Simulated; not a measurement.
Process, species as SMILES: C[Si](N)(N)N -> C[Si]([NH])(N)N + H atom (the H-N bond at the site shown breaks; other sites are not compared here)
Structures are relaxed separately at B3LYP-D3(BJ)/def2-TZVP, one conformer each, not searched for the lowest. Frequencies are from the program.

Quantity: bond dissociation energy (enthalpy at 298 K, with B3LYP-D3(BJ) rigid-rotor harmonic-oscillator terms), in eV. Valence correlation only, unless marked. Open shells are spin-unrestricted. No spin-orbit coupling. Non-relativistic unless marked X2C. CBS(X,Y): correlation extrapolated as X^-3; Hartree-Fock from the larger set. [CCSD(T)-MP2]/basis is that difference in the basis named.

| level | program | bond dissociation energy (eV) |
|---|---|---|
| HF/cc-pV(Q+d)Z | unnamed code | 3.48 |
| PBE/def2-TZVPD | unnamed code | 4.61 |
| B3LYP-D3(BJ)/def2-TZVPD | unnamed code + dftd3 | 4.68 |
| B3LYP-D4/def2-TZVPD | unnamed code + dftd4 | 4.68 |

What does RI-MP2/CBS(cc-pV(T+d)Z,cc-pV(Q+d)Z)+[CCSD(T)-MP2]/cc-pV(T+d)Z give?

4.88 eV, so B3LYP-D4/def2-TZVPD differs from it by -0.20 eV.
